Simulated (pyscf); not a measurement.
Structures and frequencies: ωB97X-D3(BJ)/def2-SVP in PySCF. MP2 and CC: frozen core, UHF for open shells. ΔMP2 is the change of the MP2 total energy from the triple- to the quadruple-zeta basis.

**Question.** For H₃Si–GeH₃ + HCl → H₃Si–Cl + GeH₄, a four-centre exchange (singlet surface; Ge–Si, Cl–H broken, Cl–Si, Ge–H formed), PBE/def2-TZVP gives ΔE‡ = 1.41 eV and ΔE = -0.70 eV (zero: the separated reactants). In which direction and how far do r²SCAN/def2-TZVP, PBE0-D3(BJ)/def2-TZVP, CCSD(T)/def2-TZVPP + ΔMP2(QZVPP) move these?

**Answer.** r²SCAN: ΔE‡ = 1.46 eV, ΔE = -0.79 eV; PBE0-D3(BJ): ΔE‡ = 1.50 eV, ΔE = -0.73 eV; CCSD(T): ΔE‡ = 1.75 eV, ΔE = -0.76 eV. PBE's barrier lies under all of them, by 0.06 to 0.34 eV. Its reaction energy lies over all of them, by 0.03 to 0.09 eV. At the saddle there is also a short H–Si contact that neither side keeps. One saddle was located; it need not be the lowest between these sides. The CCSD(T) − MP2 part came from the unnamed code, without density fitting, on the same reference. The frozen core leaves the outer d or s,p core shells of the metals and heavy elements correlated in the MP2 and CC values, and def2-TZVPP describes them poorly, which can shift differences by a few kcal/mol. Elements up to Kr have no core potential and no relativistic terms here.
